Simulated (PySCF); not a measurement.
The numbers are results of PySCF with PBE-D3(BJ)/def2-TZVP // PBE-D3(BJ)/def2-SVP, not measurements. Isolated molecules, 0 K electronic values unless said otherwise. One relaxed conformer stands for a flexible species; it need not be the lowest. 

Reference species: [Zn(F)(CH3)] (neutral, multiplicity 1).

```yaml
charge on the central atom (meta-Löwdin): 1.14 e
coordination_number: 2
HOMO–LUMO gap: 6.24 eV
```

Changed species: [Zn(F)(NH2)] (Y = NH2; the reference has Y = CH3).

Question: Give the shifts of the charge on the central atom (meta-Löwdin), coordination number and HOMO–LUMO gap.

Answer: the charge on the central atom (meta-Löwdin) goes up by 0.06 e, to 1.20 e; the coordination number is nearly the same; the HOMO–LUMO gap falls by 1.94 eV, to 4.30 eV.
